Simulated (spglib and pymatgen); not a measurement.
Simulated powder pattern, Cu Kα, λ = 1.54184 Å (kinematic, ideal powder, no thermal factors, no anomalous dispersion; the 14 strongest lines at most, above 1 %, up to 2θ = 90°):

| 2θ (°) | I/Imax (%) |
|---|---|
| 21.38 | 23 |
| 24.24 | 18 |
| 27.60 | 37 |
| 27.78 | 100 |
| 28.43 | 25 |
| 29.17 | 54 |
| 29.85 | 43 |
| 30.47 | 17 |
| 32.30 | 51 |
| 34.59 | 16 |
| 39.93 | 19 |
| 40.79 | 22 |
| 43.93 | 17 |
| 59.99 | 18 |

Q: Which structure gives this pattern?
A) Ba2VO4, P2₁/c (No. 14), a = 6.1656 Å, b = 7.7387 Å, c = 11.6600 Å, α = γ = 90.00°, β = 117.95°
B) BaV2O6, C222 (No. 21), a = 8.5146 Å, b = 12.6927 Å, c = 7.9618 Å, α = β = γ = 90.00°
C) BaV3O8, P2₁/m (No. 11), a = 7.4434 Å, b = 5.5430 Å, c = 8.2454 Å, α = γ = 90.00°, β = 107.12°
D) BaVO3, P-3m1 (No. 164), a = b = 5.7779 Å, c = 11.7410 Å, α = β = 90.00°, γ = 120.00°

A: C, BaV3O8, P2₁/m (No. 11), a = 7.4434 Å, b = 5.5430 Å, c = 8.2454 Å, α = γ = 90.00°, β = 107.12°

Other candidates: BaV2O6, DFT-relaxed, Materials Project mp-18929; BaVO3, DFT-relaxed, Materials Project mp-19150; Ba2VO4, DFT-relaxed, Materials Project mp-19096.

The structure is the DFT-relaxed one (GGA, GGA+U or r2SCAN) of Materials Project entry mp-29037. Analysis: spglib and pymatgen, 0.01 Å.
